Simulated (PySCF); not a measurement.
Gas-phase reaction: 2 GeCl2 + 4 H = GeHCl3 + GeH3Cl

Energies from PySCF, thermal terms from the rigid-rotor harmonic-oscillator model, ideal gas at 1 bar. † marks an energy on the PBE0/def2-TZVP geometry and frequencies; other levels use their own. MP2 and CCSD(T) freeze the core. 6-31G* has spherical d functions here. Open shells (unrestricted): H (multiplicity 2); the rest are closed-shell singlets. B3LYP is the form with VWN-RPA correlation. Ge: all electrons, no relativistic terms. MP2 isn't extrapolated to the basis-set limit; its ΔH°(298 K) is -939.3 kJ in def2-SVP and -963.8 kJ in def2-TZVPP. CCSD(T) isn't extrapolated to the basis-set limit; its ΔH°(298 K) is -960.5 kJ in def2-SVP and -995.7 kJ in def2-TZVPP. The harmonic model lacks anharmonicity and excited electronic states, which grow with temperature; levels with a mode under 35 cm⁻¹ are left out.

ΔH° and ΔS° at 298 K: B3LYP/6-31G* -910 kJ, -456 J/K; CCSD(T)/def2-TZVPP† -996 kJ, -456 J/K; M06-2X/def2-TZVP† -963 kJ, -456 J/K; MP2/def2-SVP† -939 kJ, -456 J/K.

Q: With the heat capacities included, give log10 K (1 bar) at 1000, 1200, 1400, 1600, 2500 K from B3LYP/6-31G*, CCSD(T)/def2-TZVPP†, M06-2X/def2-TZVP†, MP2/def2-SVP†.

A: 
```csv
T (K),B3LYP/6-31G*,CCSD(T)/def2-TZVPP†,M06-2X/def2-TZVP†,MP2/def2-SVP†
1000,22.8,27.2,25.5,24.3
1200,14.7,18.4,17.0,15.9
1400,8.9,12.1,10.9,10.0
1600,4.6,7.4,6.3,5.5
2500,-6.3,-4.5,-5.2,-5.7
```
